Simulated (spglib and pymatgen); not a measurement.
## K3Cd16: a form to analyse

Space group P4/nnc, origin choice 1 (No. 126); a = 9.1322 Å, b = 9.1322 Å, c = 11.6667 Å, α = 90.00°, β = 90.00°, γ = 90.00°

| atom | site | symmetry | x | y | z |
|---|---|---|---|---|---|
| K | 2a | 422 | 0.0000 | 0.0000 | 0.0000 |
| K | 4e | 4.. | 0.0000 | 0.0000 | 0.3350 |
| Cd | 16k | 1 | 0.1391 | 0.3446 | 0.1876 |
| Cd | 16k | 1 | 0.3562 | 0.1502 | 0.0624 |

Q: Which lines does a powder of this crystal give with Cu Kα radiation (λ = 1.54184 Å)?

A: Simulated powder pattern, Cu Kα, λ = 1.54184 Å (kinematic, ideal powder, no thermal factors, no anomalous dispersion; the 30 strongest lines at most, above 1 %, up to 2θ = 90°):

| 2θ (°) | d (Å) | I/Imax (%) | hkl |
|---|---|---|---|
| 13.71 | 6.457 | 44 | (110) |
| 19.44 | 4.566 | 9.8 | (200) |
| 27.63 | 3.229 | 1.9 | (220) |
| 30.97 | 2.888 | 58 | (310) |
| 31.77 | 2.816 | 3.1 | (213) |
| 31.93 | 2.803 | 1.2 | (311) |
| 37.91 | 2.374 | 100 | (214) |
| 39.47 | 2.283 | 23 | (400) |
| 41.97 | 2.152 | 20 | (330) |
| 44.36 | 2.042 | 4.9 | (420) |
| 47.55 | 1.912 | 10 | (324) |
| 51.83 | 1.764 | 11 | (414) |
| 55.59 | 1.653 | 2.1 | (433)+(503) |
| 57.05 | 1.614 | 7.1 | (440) |
| 59.74 | 1.548 | 1.7 | (434) |
| 60.86 | 1.522 | 6.2 | (600) |
| 63.45 | 1.466 | 31 | (524) |
| 63.83 | 1.458 | 4.3 | (008) |
| 65.63 | 1.423 | 2.1 | (118) |
| 67.41 | 1.389 | 1.1 | (208) |
| 70.55 | 1.335 | 7.1 | (614) |
| 72.63 | 1.302 | 7.3 | (318) |
| 73.30 | 1.291 | 3.0 | (710)+(550) |
| 73.98 | 1.281 | 5.7 | (544) |
| 75.00 | 1.266 | 3.3 | (640) |
| 77.70 | 1.229 | 6.9 | (408) |
| 79.37 | 1.207 | 6.8 | (338) |
| 80.02 | 1.199 | 7.9 | (730) |

The structure is the DFT-relaxed one (GGA, GGA+U or r2SCAN) of Materials Project entry mp-1202778. By spglib and pymatgen, symprec 0.01 Å.
